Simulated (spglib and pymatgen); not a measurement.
Film: Gd(CoGe)2, I4/mmm (No. 139), a = b = 3.9504 Å, c = 10.0919 Å, α = β = γ = 90.00°.

Substrate: Si, Fd-3m, origin choice 1 (No. 227), a = b = c = 5.4437 Å, α = β = γ = 90.00°; face (111).

Problem. How well do low-index faces of Gd(CoGe)2 match Si (111)? Give a small common cell within about 3 % in length and 1 % in angle.

Solution. This is not unique; one that fits is lattice matching after Zur and McGill, cells up to 250 Å², about 3 % in length and 1 % in angle, strain as put on the film; geometry alone, chemistry at the interface ignored.

```tsv
film face	film meshes	substrate meshes	area (Å²)	side 1 (Å)	side 2 (Å)	angle (°)	strain 1 (%)	strain 2 (%)
(001)	5	6	77.0	3.85	20.00	90.0	-2.6	+1.3
(100)	2	6	77.0	3.85	20.00	90.0	-2.6	-0.9
(110)	none	–	–	–	–	–	–	–
(101)	3	5	64.2	3.85	16.78	83.4	-2.6	+2.5
```

Si: Coordinates from mp-149 of the Materials Project (computed, not measured).

The structure is the DFT-relaxed one (GGA, GGA+U or r2SCAN) of Materials Project entry mp-542988. By spglib and pymatgen, symprec 0.01 Å.
